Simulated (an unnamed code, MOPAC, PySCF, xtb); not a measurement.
Potential energy curve for NaH, singlet. Each curve is given relative to its own lowest point near equilibrium.

```json
[
 {"R / Å": "1.43", "A": "20.0", "B": "20.1", "C": "8.0", "D": "37.9"},
 {"R / Å": "1.53", "A": "10.8", "B": "10.9", "C": "2.9", "D": "20.6"},
 {"R / Å": "1.63", "A": "4.9", "B": "5.1", "C": "0.6", "D": "9.6"},
 {"R / Å": "1.68", "A": "3.0", "B": "3.2", "C": "0.2", "D": "5.9"},
 {"R / Å": "1.76", "A": "1.0", "B": "1.1", "C": "0.0", "D": "2.0"},
 {"R / Å": "1.81", "A": "0.3", "B": "0.4", "C": "0.2", "D": "0.7"},
 {"R / Å": "1.89", "A": "0.0", "B": "0.0", "C": "0.9", "D": "0.0"},
 {"R / Å": "1.93", "A": "0.1", "B": "0.0", "C": "1.4", "D": "0.2"},
 {"R / Å": "2.02", "A": "0.9", "B": "0.7", "C": "2.8", "D": "1.7"},
 {"R / Å": "2.04", "A": "1.2", "B": "0.9", "C": "3.2", "D": "2.2"},
 {"R / Å": "2.21", "A": "4.4", "B": "3.7", "C": "7.0", "D": "8.1"},
 {"R / Å": "2.38", "A": "8.6", "B": "7.5", "C": "11.7", "D": "15.9"},
 {"R / Å": "2.54", "A": "13.1", "B": "11.6", "C": "16.5", "D": "23.8"},
 {"R / Å": "2.84", "A": "21.6", "B": "19.4", "C": "26.1", "D": "38.5"},
 {"R / Å": "3.10", "A": "27.7", "B": "25.4", "C": "35.1", "D": "49.9"},
 {"R / Å": "3.45", "A": "33.7", "B": "31.4", "C": "47.8", "D": "62.9"},
 {"R / Å": "3.79", "A": "37.7", "B": "35.5", "C": "60.3", "D": "73.0"},
 {"R / Å": "4.15", "A": "40.6", "B": "38.4", "C": "72.8", "D": "81.6"},
 {"R / Å": "4.62", "A": "43.0", "B": "40.8", "C": "87.3", "D": "90.1"},
 {"R / Å": "5.14", "A": "44.5", "B": "42.0", "C": "99.7", "D": "97.1"},
 {"R / Å": "5.70", "A": "45.1", "B": "42.1", "C": "108.8", "D": "102.5"},
 {"R / Å": "6.68", "A": "45.4", "B": "42.2", "C": "—", "D": "108.9"},
 {"R / Å": "7.65", "A": "45.4", "B": "42.2", "C": "—", "D": "112.9"}
]
```

Energies in kcal/mol.

**Question.** Which curve belongs to which method? The methods are AM1, restricted, heats of formation run with MOPAC; GFN1-xTB run with xtb; unrestricted B3LYP/6-31G*, spherical d in PySCF; unrestricted PBE/def2-SVP run with the unnamed code.

**Answer.** A is UKS-B3LYP/6-31G*; B is UKS-PBE; C is GFN1-xTB; D is AM1.

Dashes: no converged value, or the column stops at the first point that the program doubted or that broke a chosen test of continuity, which isn't proof of a fault.

The unrestricted determinant behind UKS-B3LYP/6-31G* is spin-contaminated at 2.84 to 7.65 Å (<S²> up to 1.0, against 0.00 for a pure singlet). The restricted form behind AM1 keeps the bonding electrons paired and can't separate into open-shell fragments. The unrestricted determinant behind UKS-PBE is spin-contaminated at 3.10 to 7.65 Å (<S²> up to 1.0, against 0.00 for a pure singlet).
